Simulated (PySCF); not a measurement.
Gas-phase reaction: BaOH + OH ⇌ Ba(OH)2

Computed with PySCF and rigid-rotor harmonic-oscillator thermochemistry at 1 bar. 'Table' is the NASA 1993 thermochemical table (part measured, part estimated). † marks an energy on the PBE0/def2-TZVP geometry and frequencies. MP2 and CCSD(T) freeze the core. Open shells (unrestricted): BaOH (multiplicity 2), OH (multiplicity 2); the rest are closed-shell singlets. Spin-orbit splitting is ignored; it lowers the true energy and changes the entropy of OH. B3LYP is the form with VWN-RPA correlation. Ba: scalar-relativistic def2 core potential, no spin-orbit coupling. MP2 isn't extrapolated to the basis-set limit. CCSD(T) isn't extrapolated to the basis-set limit. The table's entry may be an old estimate for BaOH, OH, Ba(OH)2 (not checked at source).

```tsv
level	ΔH°(298 K), kJ
table	-439.5
B3LYP/def2-TZVP†	-412.8
CCSD(T)/def2-TZVPP†	?
M06-2X/def2-TZVP†	?
MP2/def2-TZVPP†	?
PBE0/def2-QZVP†	-416.6
ωB97X-V/def2-TZVP†	-437.1
```

**Question.** Some entries are withheld; supply them.

**Answer.** 
- CCSD(T)/def2-TZVPP†, ΔH°(298 K), kJ: -413.4
- M06-2X/def2-TZVP†, ΔH°(298 K), kJ: -425.4
- MP2/def2-TZVPP†, ΔH°(298 K), kJ: -444.7
